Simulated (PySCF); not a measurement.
CH6SiSn, neutral, multiplicity 1. Atoms are numbered in the order given.

```xyz
9

Sn     0.4034    -0.5564     0.0000
C     -1.7856    -0.9886     0.0000
H     -2.2540    -0.5322    -0.8884
H     -2.2540    -0.5322     0.8884
H     -1.9852    -2.0700     0.0000
Si    -0.1469     2.0753     0.0000
H     -0.9730     2.4229     1.2042
H     -0.9730     2.4229    -1.2042
H      1.0401     2.9874     0.0000
```

Geometry: B3LYP-D3(BJ)/def2-SVP. The def2 effective core potentials stand for the cores of Sn; spin–orbit coupling is left out.

All values below come from PBE/def2-TZVPD (PySCF).

Mulliken values depend strongly on the basis, most of all with diffuse functions as here. ESP charges are fitted to the potential on shells at 1.4 to 2.0 van der Waals radii. Atomic charges (e):

```tsv
atom	ESP fit	Mulliken
Sn1	0.01	0.48
C2	0.09	-1.04
H3	-0.02	0.26
H4	-0.02	0.26
H5	-0.03	0.24
Si6	0.40	-0.13
H7	-0.13	-0.01
H8	-0.13	-0.01
H9	-0.16	-0.05
```
